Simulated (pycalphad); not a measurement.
An equivalent pycalphad script:

```python
from pycalphad import Database, equilibrium, calculate, variables as v
import numpy as np
db = Database('COST507.tdb')
comps = ['MG', 'AL', 'VA']
phases = ['ALMG_BETA', 'ALMG_EPS', 'ALMG_GAMMA', 'FCC_A1', 'HCP_A3', 'LIQUID']
eq = equilibrium(db, comps, phases, {v.X('AL'): 0.925, v.T: np.arange(1600, 349, -50), v.P: 101325, v.N: 1}, output=['HM', 'SM'])
```

Computed with pycalphad from the COST 507 light-alloy database (1999), at 1 atm. No gas phase is included, though pure Mg would boil below 1600 K. The data set is of 1999 and partly superseded. Amounts are mole fractions of atoms. Diffusion is slow at the low end, where real alloys seldom reach equilibrium.

Results at three of the temperatures:

```
T = 1600.00 K, P = 101325 Pa, N = 1 mol of atoms
G = -95641 J/mol, H = 49340 J/mol, S = 90.61 J/(mol K)  (SER reference)
chemical potentials (J/mol): Mg -131857, Al -92705
phase             fraction      x(Mg)      x(Al)
LIQUID              1.0000     0.0750     0.9250
```

```
T = 1450.00 K, P = 101325 Pa, N = 1 mol of atoms
G = -82281 J/mol, H = 44548 J/mol, S = 87.47 J/(mol K)  (SER reference)
chemical potentials (J/mol): Mg -115889, Al -79556
phase             fraction      x(Mg)      x(Al)
LIQUID              1.0000     0.0750     0.9250
```

```
T = 1100.00 K, P = 101325 Pa, N = 1 mol of atoms
G = -53140 J/mol, H = 33369 J/mol, S = 78.65 J/(mol K)  (SER reference)
chemical potentials (J/mol): Mg -80815, Al -50896
phase             fraction      x(Mg)      x(Al)
LIQUID              1.0000     0.0750     0.9250
```

Changes of the phase set, refined by bisection:

| T (K) | phases above | phases below |
|---|---|---|
| 898.8 | liquid | fcc + liquid |
| 825.3 | fcc + liquid | fcc |
| 570.9 | fcc | ALMG_BETA + fcc |

Database names, with the compositions (at.%) that they take in these runs: ALMG_BETA: Al 61 Mg 39.
